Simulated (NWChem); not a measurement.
Molecule: CH$_{4}$BFO$_{2}$; SMILES OB(CF)O

```xyz
9

O      1.3758    -0.5814     0.0000
B      0.0254    -0.5986     0.0000
O     -0.6038    -1.8019     0.0000
C     -0.7506     0.7951     0.0000
F      0.1719     1.8332     0.0000
H      1.6849     0.3336     0.0000
H     -1.5621    -1.7429     0.0000
H     -1.4010     0.9056    -0.8873
H     -1.4010     0.9056     0.8873
```
Atoms are numbered in this order, from 1.

Computed with NWChem. Coordinates come from a PBE0/def2-SVP optimisation. GIAO values for the isolated, static molecule; σ is the absolute isotropic shielding, δ = σ(reference) − σ with the isolated reference molecule computed at the same levels (11B: boron trifluoride, 13C: tetramethylsilane, 19F: trichlorofluoromethane, 1H: tetramethylsilane, 17O: water).

Question: What does the run give for LDA (Slater exchange, VWN5)/pcSseg-1? Quantities: δ O1 (ppm); δ B2 (ppm); δ O3 (ppm); δ C4 (ppm); δ F5 (ppm); δ H6 (ppm); δ H8 (ppm).

Answer: 
```json
{
 "δ O1 (ppm)": "154.5",
 "δ B2 (ppm)": "19.3",
 "δ O3 (ppm)": "135.9",
 "δ C4 (ppm)": "79.1",
 "δ F5 (ppm)": "-326.1",
 "δ H6 (ppm)": "5.61",
 "δ H8 (ppm)": "4.35"
}
```
